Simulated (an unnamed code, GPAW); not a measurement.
# Ballistic transport through butane-1,4-diamine between two Cu chains, from relaxation to T(E), part 2 of 4

Wanted: T(E) of butane-1,4-diamine between two Cu chains at a relaxed geometry in two programs, beside the unrelaxed structure.

GPAW 26.7.0 and the unnamed code; unnamed-code plane waves; relaxation of the junction with the lead ends held (the session's first sound run).

So far. Step 2 (Relaxation): The relaxation lowered the energy of the cell by 1.05 eV.

**3. Plane-wave reference (PBE)**

A plane-wave run comes first: its basis does not favour the atoms, so it serves as the reference for the orbital bases.

This step: unnamed-code plane waves; Landauer transmission by layers, zero bias (unnamed code).

Contents of input.yaml:

```yaml
crystal:
  lattice:
    - [9.2162771855, 0.0, 0.0]
    - [0.0, 9.0, 0.0]
    - [0.0, 0.0, 34.9987609895]
  atoms:
    - { symbol: Cu, position: [0.5, 0.5, 0.0328583061] }
    - { symbol: Cu, position: [0.5, 0.5, 0.0985749182] }
    - { symbol: Cu, position: [0.5, 0.5, 0.1642915303] }
    - { symbol: Cu, position: [0.5, 0.5, 0.2300081424] }
    - { symbol: Cu, position: [0.6046702526, 0.509887686, 0.2923109336] }
    - { symbol: Cu, position: [0.5236351538, 0.5071030454, 0.354754596] }
    - { symbol: "N", position: [0.4447215716, 0.5071542717, 0.4094724043] }
    - { symbol: H, position: [0.3778137806, 0.5982478445, 0.4099469647] }
    - { symbol: H, position: [0.3769096903, 0.4167845416, 0.4100505838] }
    - { symbol: H, position: [0.6091797058, 0.6039111023, 0.4425713847] }
    - { symbol: H, position: [0.6068865279, 0.4081005636, 0.4428899901] }
    - { symbol: C, position: [0.5371461381, 0.5069144414, 0.444438187] }
    - { symbol: C, position: [0.452348624, 0.5089086949, 0.4823199336] }
    - { symbol: H, position: [0.3826775854, 0.6084937969, 0.4830804296] }
    - { symbol: H, position: [0.3785809366, 0.4124559942, 0.4831309612] }
    - { symbol: H, position: [0.6188400793, 0.4066627402, 0.5173830481] }
    - { symbol: H, position: [0.6244454125, 0.6026448832, 0.5171300462] }
    - { symbol: C, position: [0.5499446858, 0.5068134432, 0.5180351919] }
    - { symbol: C, position: [0.4651008595, 0.5101160472, 0.5558990781] }
    - { symbol: H, position: [0.3905765067, 0.4150600264, 0.5575811426] }
    - { symbol: H, position: [0.3979459838, 0.6107487829, 0.5575976958] }
    - { symbol: H, position: [0.6209039313, 0.4128781423, 0.5904147224] }
    - { symbol: H, position: [0.6283112916, 0.5941983442, 0.590359224] }
    - { symbol: "N", position: [0.5572997463, 0.5064081965, 0.5909073818] }
    - { symbol: Cu, position: [0.477981585, 0.5116060514, 0.6455673704] }
    - { symbol: Cu, position: [0.395400837, 0.5225482551, 0.707848134] }
    - { symbol: Cu, position: [0.5, 0.5, 0.7699918576] }
    - { symbol: Cu, position: [0.5, 0.5, 0.8357084697] }
    - { symbol: Cu, position: [0.5, 0.5, 0.9014250818] }
    - { symbol: Cu, position: [0.5, 0.5, 0.9671416939] }
kpoints:
  mp_grid: { grid: [1, 1, 3] }
hamiltonian:
  xc: pbe
scf:
  occupations: { method: fermi_dirac, width: 0.1 }
output:
  transmission:
    leads: [[0, 1]]
    e_range: [-2, 2]
    de: 0.025
    kmesh: [1, 1]
    reduced_basis: true
  write_potential: true
  write_density: true
  volumetric_format: npy
  elf: true
```

The run is started by

```
$ dft run input.yaml --threads 4 --pin off --max-ram 8192MiB --backend cpu --events-out ev --progress --plain --runs-dir out
```

Numbers of over 12 decimals in the logs are rounded to 6 here.

The program printed:

```text
[...]
Crystal: 30 atoms, lattice volume = 2903.025 Å³
Basis set: ecut = 420 eV, 56797 PW (Γ)
Bands: 163, of which v1, the nominal top of the filled ones, is band 133 counted from 1 (132 counted from 0)
Symmetry: 1 space group operations
[...]
k-points: 2 of 3 (time reversal used)
[...]
SCF iter   1: F=—  HF=-81445.200813 eV  |F-HF|=—  |Δ(HF+E_count)|=         —  Δρ=3.20e-3  dr2=2.24e0  ethr=1.77e-3  ⟨swp⟩=8.0  Hψ=1524  notcnv=0  defer=6
[...]
SCF iter  15: F=-81444.742140 eV  HF=-81444.742140 eV  |F-HF|=6.02e-8  |Δ(HF+E_count)|=   5.54e-9  Δρ=1.13e-6  dr2=4.23e-8  ethr=3.76e-11  ⟨swp⟩=19.5  Hψ=1302  notcnv=0
SCF 1 converged in 15 iterations: F = -81444.742140 eV  dr2 = 4.23e-8
[...]
transmission: 44 of 264 steps passed
transmission: 88 of 264 steps passed
[...]
transmission: 264 of 264 steps passed
WARN: The output density's exchange-correlation potential varies sharply where the density is thin. Do not read a vacuum level from v_tot or v_xc, or from such a field of the output density. On a cell that repeats whose density bears no net charge and no dipole along the vacuum's axis use v_es (v_loc + v_h of the components); under efield.dipole_correction with no amplitude use v_es + v_field, which holds any externa [...]
SCF converged after 15 iterations
Free energy (F): -81444.742140 eV
[...]
Internal energy: -81444.360670 eV  (E = F + TS)
E sigma→0 (E₀):  -81444.551405 eV
Entropy (-TS):   -0.381470 eV (-12.716 meV/atom)
Fermi energy:    -2.782430 eV
[...]
--- Band table (eV) ---
  k-point 0: bands = [... 129 lower, -3.1676, -3.0618, -3.0400, -3.0257, -2.6947, -2.0328, -1.5658, -1.1392, ... 26 higher]
  k-point 1: bands = [... 129 lower, -3.1675, -3.0614, -3.0402, -3.0257, -2.7022, -2.0250, -1.5121, -1.3434, ... 26 higher]
--- Transmission ---
  basis      : 733 plane waves across, 44 finite elements along
  points     : 1, standing for a mesh of 1 x 1
  filling    : by the input's occupations and mesh, since the crystals that have channels conduct as metals do. If one of these is a semiconductor, that mesh has misplaced its level
  energies   : 161 from -2.000000 to 2.000000 eV about the Fermi level, 0.025000 eV apart; the leads are filled to 0.000000 eV, and channels, transmission and decay are at 0.000000 eV
  crystal 0  : Cu1, at the sites [0, 1], period 2.3000 Å, over 18.40 Å; its Hamiltonian steps by up to 32.1 meV: too much for a lead, lay more layers or, if its atoms are ordered, name the step of that order
    offset         : up to 0.0000 Å between an atom of the period and one for which it stands
    filled         : 150.7 meV over the level at which it is neutral
    channels       : 1.000000e0 a spin
    conductance    : 9.3547e13 S/m² at 300 K; may be off by some 0.0 % by where its bands' edges are placed, 40.3 % from the distance to neutral
  junction   : crystal 0 to crystal 0, 0.70 to 33.40 Å
    transmission   : 7.290046e-4 a spin
    error estimate : 1.802102e-8 a spin from the reduction of the transverse basis, at the most 1.676777e-4 at -1.875000 eV
    conductance    : 6.8165e10 S/m² at 300 K (6.8166e10 on every other energy)
    error estimate : 0.0 % from the energy spacing and 0.0 % from band edges of the leads and from resonances (wavevectors taken as independent; lower de), 0.0 % from the reduction of the transverse basis, 0.6 % from the steps of its leads' Hamiltonians or their offsets (lay more layers), 3.1 % from the distance to neutral
    resistance     : 1.4660e1 Ω µm² beyond half of each lead's own
```

The job ended after 5.9 min (4 threads of Arm Neoverse N1, shared host; peak memory 4.1 GiB; 17 min of CPU time).

In the SCF lines HF is the Harris–Foulkes energy and dr2 the Hartree energy of the density residual, in eV; the loop may stop once dr2 is under the threshold and the program's other checks hold. Hψ counts applications of the Hamiltonian.

Numbers from this step:

```yaml
free_energy: -81444.7421 eV
lead_level: 0 eV from the Fermi level
transmission_at_the_fermi_level_one_spin: 7.29e-4
open_channels_of_the_lead_at_the_fermi_level_one_spin: 1
step_of_the_potential_along_the_lead: 32.1 meV
offset_of_the_lead: 0 Å
filling_of_the_lead_less_its_bulk_value_in_size: 150.7 meV
conductance: 7.30e-4 G₀
```

One spin. Table of transmission, zone mean by energy, zero at the Fermi level:

```csv
energy (eV),"transmission, zone mean"
-2.000,0.0148
-1.900,0.00147
-1.800,0.00644
-1.700,0.00624
-1.600,0.00338
-1.500,0.00108
-1.400,0.00193
-1.300,0.00376
-1.200,0.00352
-1.100,0.00606
-1.000,0.00296
-0.900,0.00152
-0.800,0.00117
-0.700,0.00136
-0.600,9.4e-4
-0.500,8.6e-4
-0.400,8.1e-4
-0.300,8.2e-4
-0.200,7.8e-4
-0.100,7.4e-4
0.000,7.3e-4
0.100,7.3e-4
0.200,7.3e-4
0.300,7.4e-4
0.400,7.5e-4
0.500,7.4e-4
0.600,7.1e-4
0.700,6.2e-4
0.800,4.1e-4
0.900,8.9e-5
1.000,2.9e-4
1.100,0.00812
1.200,0.127
1.300,0.999
1.400,0.649
1.500,0.652
1.600,0.855
1.700,1.000
1.800,0.847
1.900,0.650
2.000,0.583
```

One spin. Table of open channels, zone mean by energy, zero at the Fermi level:

energy (eV), open channels, zone mean and a bar from the least value:
```
   -2.000       1.00 
   -1.900       1.00 
   -1.800       3.00 ############
   -1.700       3.00 ############
   -1.600       3.00 ############
   -1.500       3.00 ############
   -1.400       3.00 ############
   -1.300       3.00 ############
   -1.200       3.00 ############
   -1.100       4.00 ##################
   -1.000       4.00 ##################
   -0.900       6.00 ##############################
   -0.800       6.00 ##############################
   -0.700       6.00 ##############################
   -0.600       6.00 ##############################
   -0.500       4.00 ##################
   -0.400       4.00 ##################
   -0.300       4.00 ##################
   -0.200       3.00 ############
   -0.100       1.00 
    0.000       1.00 
    0.100       1.00 
    0.200       1.00 
    0.300       1.00 
    0.400       1.00 
    0.500       1.00 
    0.600       1.00 
    0.700       1.00 
    0.800       1.00 
    0.900       1.00 
    1.000       1.00 
    1.100       1.00 
    1.200       1.00 
    1.300       1.00 
    1.400       1.00 
    1.500       1.00 
    1.600       1.00 
    1.700       1.00 
    1.800       1.00 
    1.900       1.00 
    2.000       1.00
```

Crystal 0, spin -, k parallel (0, 0); distinct values, listed up to 1.5 1/Å. Im kz of the slowest decaying states against energy, zero at the Fermi level:

```csv
energy (eV),decay 1 (Å⁻¹),decay 2 (Å⁻¹),decay 3 (Å⁻¹),decay 4 (Å⁻¹)
-2.000,0.328,0.329,0.663,1.10
-1.800,0.584,1.03,1.03,1.29
-1.600,0.488,0.932,0.934,1.27
-1.400,0.362,0.809,0.810,1.25
-1.200,0.142,0.629,0.630,1.24
-1.000,0.259,0.260,1.22,1.22
-0.800,1.20,1.21,1.21,1.33
-0.600,1.18,1.19,1.19,1.31
-0.400,0.587,0.587,1.17,1.17
-0.200,0.147,0.790,0.790,1.14
0.000,0.221,0.222,0.335,0.926
0.200,0.302,0.302,0.447,1.03
0.400,0.352,0.352,0.532,1.07
0.600,0.384,0.385,0.601,1.04
0.800,0.405,0.405,0.660,1.01
1.000,0.416,0.416,0.710,0.987
1.200,0.418,0.419,0.755,0.959
1.400,0.413,0.414,0.795,0.929
1.600,0.401,0.402,0.831,0.900
1.800,0.383,0.384,0.863,0.869
2.000,0.356,0.358,0.837,0.893
```

Crystal 0, spin -, k parallel (0, 0). Table of Re kz of states that move upwards by energy, zero at the Fermi level:

```csv
energy (eV),channel 1 (Å⁻¹),channel 2 (Å⁻¹),channel 3 (Å⁻¹),channel 4 (Å⁻¹),channel 5 (Å⁻¹),channel 6 (Å⁻¹)
-2.000,0.573,-,-,-,-,-
-1.800,-1.24,-1.24,0.618,-,-,-
-1.600,-0.985,-0.984,0.663,-,-,-
-1.400,-0.834,-0.834,0.709,-,-,-
-1.200,-0.711,-0.710,0.759,-,-,-
-1.000,-0.599,-0.599,0.306,0.815,-,-
-0.800,-0.492,-0.491,0.455,0.634,0.634,0.883
-0.600,-0.383,-0.382,0.560,0.973,1.26,1.26
-0.400,-0.261,-0.260,0.641,1.10,-,-
-0.200,-0.0603,-0.0578,0.703,-,-,-
0.000,0.754,-,-,-,-,-
0.200,0.797,-,-,-,-,-
0.400,0.834,-,-,-,-,-
0.600,0.868,-,-,-,-,-
0.800,0.899,-,-,-,-,-
1.000,0.928,-,-,-,-,-
1.200,0.956,-,-,-,-,-
1.400,0.983,-,-,-,-,-
1.600,1.01,-,-,-,-,-
1.800,1.03,-,-,-,-,-
2.000,1.06,-,-,-,-,-
```

The electrostatic potential energy of an electron (with the applied field's), less the Fermi level, planar mean oscillates, so the rows of the table below give means over windows of 2 Å about each position, cut where the curve ends. Its first 14 maxima inside the range that stand out by 2 % of the span (Å: eV): 2.3: 4.85, 4.5: 4.77, 6.9: 4.67, 9.0: 4.23, 11.2: 3.86, 13.3: 2.73, 14.9: 1.51, 16.2: 1.56, 17.5: 1.39, 18.8: 1.56, 20.1: 1.52, 21.7: 2.73, 23.8: 3.85, 26.0: 4.22. Its first 14 minima: 1.2: 3.60, 3.5: 3.57, 5.7: 3.50, 8.2: 3.25, 10.2: 2.90, 12.5: 2.10, 14.4: 0.826, 15.5: 0.510, 16.9: 0.401, 18.1: 0.405, 19.5: 0.497, 20.6: 0.835, 22.5: 2.09, 24.8: 2.89.

Table of electrostatic potential energy of an electron (with the applied field's), less the Fermi level, planar mean by z; means over each step:

```csv
z (Å),"electrostatic potential energy of an electron (with the applied field's), less the Fermi level, planar mean (eV)"
0,4.35
2,4.31
4,4.19
6,4.05
8,3.81
10,3.48
12,2.91
14,1.84
16,0.992
18,1.03
20,1.05
22,2.37
24,3.33
26,3.71
28,4.13
30,4.20
32,4.19
34,4.12
```

The valence density, planar mean oscillates, so the rows of the table below give means over windows of 2.19 Å about each position, cut where the curve ends. Its first 14 maxima inside the range that stand out by 2 % of the span (Å: e/Å³): 1.2: 0.322, 3.5: 0.316, 5.7: 0.313, 8.0: 0.321, 10.2: 0.322, 12.4: 0.323, 14.3: 0.0823, 15.5: 0.0683, 16.9: 0.0689, 18.1: 0.0689, 19.5: 0.0684, 20.7: 0.0826, 22.6: 0.324, 24.8: 0.323. Its first 14 minima: 2.3: 0.0129, 4.7: 0.0127, 6.9: 0.0133, 9.2: 0.0137, 11.4: 0.0159, 13.4: 0.0173, 15.0: 0.0498, 16.2: 0.0410, 17.5: 0.0482, 18.8: 0.0410, 20.0: 0.0498, 21.6: 0.0175, 23.6: 0.0160, 25.8: 0.0137.

The valence density, planar mean by z; means over each step:

```csv
z (Å),"valence density, planar mean (e/Å³)"
1.09,0.104
3.29,0.104
5.48,0.104
7.67,0.104
9.86,0.105
12.05,0.105
14.24,0.0505
16.43,0.0559
18.62,0.0560
20.81,0.0501
23.00,0.106
25.19,0.105
27.38,0.104
29.57,0.104
31.76,0.104
33.95,0.112
```

Electrostatic potential energy in the ca plane at fractional y = 0.506, with atoms of Cu and N and C within 0.2 Å of it. With pseudopotentials it is smooth inside the atoms' cores, unlike the true potential.

Ten even steps from '0' (-55 eV) to '9' (2 eV), each cell a mean:
```
99999999999999999999999999999999999999999999
99999999999999999999999999999999999999999999
99999999999999999999999999999999999999999999
99999999999999999999999999999999999999999999
99999999999999999999999999999999999999999999
99999999999999999999999999999999999999999999
88999999999999999999999999999999999999999999
34799999999999999999999999999899999999999999
00389988999999888999987889997678999999999999
00278634689998535899841378883027988899999999
12587200379986100688710057761006864479999999
77897100278545201643531253144247720038998899
99998412586003656500276750017789710027864478
99999877885003788500388862148999841158720038
99999999998436899855789987689999986789710027
99999999999888999988999999999999999999841258
99999999999999999999999999999999999999987789
99999999999999999999999999999999999999999999
99999999999999999999999999999999999999999999
99999999999999999999999999999999999999999999
99999999999999999999999999999999999999999999
99999999999999999999999999999999999999999999
99999999999999999999999999999999999999999999
99999999999999999999999999999999999999999999
```
Columns run along c (16.0 Å, from fractional 0.29 to 0.75 of the cell; values clipped at the 3rd and 97th percentile), rows up along a (9.2 Å). Atoms in or near the plane, at fractional coordinates: Cu at (0.29, 0.60), Cu at (0.35, 0.52), N at (0.41, 0.44), C at (0.44, 0.54), C at (0.48, 0.45), C at (0.52, 0.55), C at (0.56, 0.47), N at (0.59, 0.56), Cu at (0.65, 0.48), Cu at (0.71, 0.40).

ELF in the ca plane at fractional y = 0.506, with atoms of Cu and N and C within 0.2 Å of it. It is the smooth field of the valence electrons, not physical close to the nuclei.

Ten even steps from '0' (0.00) to '9' (0.91), each cell a mean:
```
00000000000000000000000000000000000000000000
00000000000000000000000000000000000000000000
00000000000000000000000000000000000000000000
00000011111110000000000000000000000000000000
00000111221111110000000000000000000000000000
00000112222222211000000000000000000000000000
11111111212232221000011100001211000121000011
22221112211332222000134310013442002443100112
22222126631322222100256520025764103676411122
22222137832222221111366542145555325755741122
23422223322226631355541366576137757725941222
37831222223237831798872698699569848978922563
25631222233123322974796895179778504778513783
12221122233212213852663464255334445422212342
11211111122222112567741146763103676300112222
22211100011122100246530025652001454200022223
11111000000111000022210012321000222100012223
11110000000011000001100001110000000000011222
00000000000000000000000000000000000000001112
00000000000000000000000000000000000000000111
00000000000000000000000000000000000000000000
00000000000000000000000000000000000000000000
00000000000000000000000000000000000000000000
00000000000000000000000000000000000000000000
```
Columns run along c (16.0 Å, from fractional 0.22 to 0.67 of the cell), rows up along a (9.2 Å). Atoms in or near the plane, at fractional coordinates: Cu at (0.23, 0.50), Cu at (0.29, 0.60), Cu at (0.35, 0.52), N at (0.41, 0.44), C at (0.44, 0.54), C at (0.48, 0.45), C at (0.52, 0.55), C at (0.56, 0.47), N at (0.59, 0.56), Cu at (0.65, 0.48).

Valence density in the ca plane at fractional y = 0.506, with atoms of Cu and N and C within 0.2 Å of it. It is the smooth field of the valence electrons, not physical close to the nuclei.

Values in e/Å³, 13 rows by 16 columns, each cell a mean:
```
 0  0  0  0  0  0  0  0  0  0  0  0  0  0  0  0
 0  0  0  0  0  0  0  0  0  0  0  0  0  0  0  0
 0  0  0  0  0  0  0  0  0  0  0  0  0  0  0  0
 0  0  0  0  0  0  0  0  0  0  0  0  0  0  0  0
 0  0  0  0  0  1  0  0  1  0  0  0  0  0  0  0
 6  0  1  1  0  2  1  2  3  1  1  0  0  0  5  0
 7  2  2  1  2  1  2  2  1  9 17  0  1  1 25  1
 0  2  1  1  1  0  1  1  0  2  4  3 19  0  2  0
 0  0  0  0  0  0  0  0  0  0  0  1  5  0  0  0
 0  0  0  0  0  0  0  0  0  0  0  0  0  0  0  0
 0  0  0  0  0  0  0  0  0  0  0  0  0  0  0  0
 0  0  0  0  0  0  0  0  0  0  0  0  0  0  0  0
 0  0  0  0  0  0  0  0  0  0  0  0  0  0  0  0
```
Columns run along c (16.0 Å, from fractional 0.36 to 0.82 of the cell), rows up along a (9.2 Å). Atoms in or near the plane, at fractional coordinates: N at (0.41, 0.44), C at (0.44, 0.54), C at (0.48, 0.45), C at (0.52, 0.55), C at (0.56, 0.47), N at (0.59, 0.56), Cu at (0.65, 0.48), Cu at (0.71, 0.40), Cu at (0.77, 0.50).

T at the Fermi level is 7.3e-4; the potential still steps by 32.1 meV from one lead period to the next, more than the program accepts for a lead, so the cell is too short for a firm reference, and the program's own error estimates apply.

[end of part 2 of 4]

[Logs are printed without paths, hosts, clocks, repeated set-up lines and the standing remarks that a program may print on its own settings, such as how far it seeks lower states.]

[Hosts, paths, dates, database ids (printed as entryN), source tags and the programs' standing remarks are cut or masked in the printed files.]
